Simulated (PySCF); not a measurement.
Gas-phase reaction: 2 PH → PH2 + P

Energies from PySCF, thermal terms from the rigid-rotor harmonic-oscillator model, ideal gas at 1 bar. † marks an energy on the PBE0/def2-TZVP geometry and frequencies. CCSD(T) freezes the core. Open shells (unrestricted): PH (multiplicity 3), PH2 (multiplicity 2), P (multiplicity 4). PH2: computed as isolated molecules; such fragments, hydroxides, amides, oligomers or adducts are transient or little studied in the gas. CCSD(T) isn't extrapolated to the basis-set limit.

CCSD(T)/def2-SVP† gives ΔH°(298 K) = -31 kJ.

**Question.** What do PBE0/def2-QZVP†, HF/def2-TZVP†, M06-2X/def2-TZVP† give?

**Answer.** PBE0/def2-QZVP†: -15 kJ; HF/def2-TZVP†: -15 kJ; M06-2X/def2-TZVP†: -13 kJ. For scale, ΔH°(298 K) is -31 kJ at this level, -22 kJ at ωB97M-V/def2-TZVP†, and runs from -36 to 2 kJ over the 20 levels computed.
